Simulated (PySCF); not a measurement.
Gas-phase reaction: HSiNH₂ + H₂ = H₃SiNH₂

Computed with PySCF (xtb for GFN2) and rigid-rotor harmonic-oscillator thermochemistry at 1 bar. † marks an energy on the PBE0/def2-TZVP geometry and frequencies; other levels use their own. CCSD(T) freezes the core. 6-31G* has spherical d functions here. All species are closed-shell singlets. B3LYP is the form with VWN-RPA correlation. HSiNH₂, H₃SiNH₂: computed as isolated molecules; such fragments, hydroxides, amides, oligomers or adducts are transient or little studied in the gas. CCSD(T) isn't extrapolated to the basis-set limit; its ΔH°(298 K) is -149.8 kJ in def2-SVP and -157.1 kJ in def2-TZVPP. The harmonic model lacks anharmonicity and excited electronic states, which grow with temperature; levels with a mode under 35 cm⁻¹ are left out. Internal rotation in HSiNH₂, H₃SiNH₂ is treated as a harmonic vibration of one conformer, which makes the entropy rough.

| level | ΔE electronic, kJ | ΔH°(298 K), kJ | ΔS°(298 K), J/K | ΔG°(600 K), kJ |
|---|---|---|---|---|
| B3LYP/6-31G* | -153 | -141 | -113 | -72 |
| B3LYP/def2-TZVP† | -162 | -150 | -112 | -82 |
| CCSD(T)/def2-SVP† | -161 | -150 | -112 | -82 |
| GFN2-xTB | -259 | -243 | -119 | -171 |
| HF/def2-TZVP† | -188 | -177 | -112 | -109 |
ΔH° is lowest at GFN2-xTB and highest at B3LYP/6-31G*. No reference value is set beside these.
